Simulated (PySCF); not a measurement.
Gas-phase reaction: 3 Sn(CH3)4 → 3 SnH2 + 3 H2 + 4 C3H6 (propylene)

Computed with PySCF (xtb for GFN2) and rigid-rotor harmonic-oscillator thermochemistry at 1 bar. † marks an energy on the PBE0/def2-TZVP geometry and frequencies; other levels use their own. MP2 freezes the core. All species are closed-shell singlets. Sn: scalar-relativistic def2 core potential, no spin-orbit coupling. SnH2: computed as isolated molecules; such fragments, hydroxides, amides, oligomers or adducts are transient or little studied in the gas. MP2 isn't extrapolated to the basis-set limit.

```tsv
level	ΔH°(298 K), kJ
GFN2-xTB	-39
HF/def2-TZVP†	652
MP2/def2-TZVPP†	___
PBE/def2-TZVP†	781
PBE0/def2-TZVP	850
r2SCAN/def2-TZVP†	___
LDA/def2-TZVP†	___
ωB97X-V/def2-TZVP†	___
```

**Question.** Complete the blanks.

**Answer.** 
- MP2/def2-TZVPP†, ΔH°(298 K), kJ: 963
- r2SCAN/def2-TZVP†, ΔH°(298 K), kJ: 858
- LDA/def2-TZVP†, ΔH°(298 K), kJ: 973
- ωB97X-V/def2-TZVP†, ΔH°(298 K), kJ: 889
